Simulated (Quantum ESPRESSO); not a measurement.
**Relaxation of the atoms of Mg5As (P1, 6 atoms in the cell) at several settings**

```xyz
6
Lattice="5.8338 -1.5722 0.0000 5.8338 1.5722 0.0000 -2.1270 0.0000 7.1168" Properties=species:S:1:pos:R:3 pbc="T T T"
Mg     6.2927     0.0227     6.6811
Mg     2.4388     0.0024     4.8010
Mg    -0.6880    -0.0215     4.1476
Mg     7.3112    -0.0112     2.3701
Mg    11.5675    -0.0140     0.1341
As     3.9987     0.0215     2.0304
```

Base: PBEsol, SSSP 1.1.2 efficiency (PBE) pseudopotentials in Quantum ESPRESSO. Its settings: ecutwfc = 35 Ry; ecutrho = 280 Ry; occupations = smearing; smearing = mp; degauss = 0.0099958 Ry; input_dft = pbesol; potentials = {Mg: Mg.pbe-n-kjpaw_psl.0.3.0.UPF, As: As.pbe-n-rrkjus_psl.0.2.UPF}; K_POINTS = automatic 5 5 3 0 0 0; conv_thr = 1e-10 Ry; mixing_beta = 0.3. Starting volume 21.76 Å³ per atom.

Each line gives the change from the base single point and the result:

- atoms moved at random; calculation: scf → relax; tprnfor: true → default; tstress: true → default; ion_dynamics: default → bfgs: largest force (vector length) 0.027 eV/Å; relaxation steps 20; free energy against the base single point -10.5 meV/atom.
- atoms moved at random; calculation: scf → relax; tprnfor: true → default; tstress: true → default; ion_dynamics: default → damp: largest force (vector length) 0.030 eV/Å; free energy against the base single point -10.4 meV/atom.
- atoms moved at random; calculation: scf → relax; tprnfor: true → default; tstress: true → default; ion_dynamics: default → fire: largest force (vector length) 0.024 eV/Å; free energy against the base single point -10.5 meV/atom.
- atoms moved at random; calculation: scf → relax; tprnfor: true → default; tstress: true → default; upscale: default → 10: largest force (vector length) 0.027 eV/Å; relaxation steps 20; free energy against the base single point -10.5 meV/atom.

The starting cell comes from a database of computed structures (which also holds hypothetical and non-ambient phases and stackings), without a prior relaxation at this level. Its atoms were displaced at random from the sites of space group no. 8. Without a gap this mesh is coarse (it stands for a supercell whose shortest vector is 16 Å).

Left out of this page: 2 runs of the series stopped by limits of time or memory.
